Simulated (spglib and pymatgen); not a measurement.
**NaLaMgWO₆ structure problem**

Space group P2₁/m (No. 11); a = 5.610 Å, b = 5.606 Å, c = 7.959 Å, α = 90.00°, β = 90.06°, γ = 90.00°

| atom | site | symmetry | x | y | z |
|---|---|---|---|---|---|
| Na | 2e | m | 0.7366 | 0.2500 | 0.0020 |
| La | 2e | m | 0.7507 | 0.2500 | 0.4982 |
| Mg | 2e | m | 0.2480 | 0.2500 | 0.2429 |
| W | 2e | m | 0.2497 | 0.2500 | 0.7625 |
| O | 2e | m | 0.1695 | 0.2500 | 0.9895 |
| O | 2e | m | 0.3240 | 0.2500 | 0.5060 |
| O | 4f | 1 | 0.5145 | 0.5041 | 0.2246 |
| O | 4f | 1 | 0.0057 | 0.0095 | 0.6968 |

Problem. Compute the powder pattern for Cu Kα radiation (λ = 1.54184 Å).

Solution. Simulated powder pattern, Cu Kα, λ = 1.54184 Å (kinematic, ideal powder, no thermal factors, no anomalous dispersion; the 30 strongest lines at most, above 1 %, up to 2θ = 90°):

```
2θ (°)  d (Å)  I/Imax (%)             hkl
------  -----  ----------  --------------
11.12   7.959          47           (001)
19.35   4.588          37        (-1 0 1)
19.37   4.583         100     (011)+(101)
22.42   3.965          13           (110)
25.08   3.550          23        (-1 1 1)
25.10   3.548          22           (111)
31.85   2.810          89        (-1 1 2)
31.87   2.808          89           (112)
31.90   2.805          40           (200)
31.93   2.803          44           (020)
37.49   2.399          10        (-1 0 3)
37.51   2.398          12           (013)
37.61   2.392          26  (211)+(-1 2 1)
37.62   2.391          17           (121)
45.59   1.990          26           (004)
45.76   1.983          57           (220)
47.17   1.927          11     (023)+(203)
50.07   1.822          10     (123)+(213)
56.69   1.624         9.6        (-2 0 4)
56.74   1.622          20           (024)
56.75   1.622         8.7           (204)
56.80   1.621          19        (-3 1 2)
56.84   1.620          20           (312)
56.85   1.620          17        (-1 3 2)
56.86   1.619          18           (132)
66.56   1.405          15        (-2 2 4)
66.61   1.404          15           (224)
66.75   1.401         9.2           (040)
75.82   1.255         8.6        (-3 3 2)
75.86   1.254         8.6           (332)
```

The structure is the DFT-relaxed one (GGA, GGA+U or r2SCAN) of Materials Project entry mp-1173567. Worked out with spglib and pymatgen to 0.01 Å.
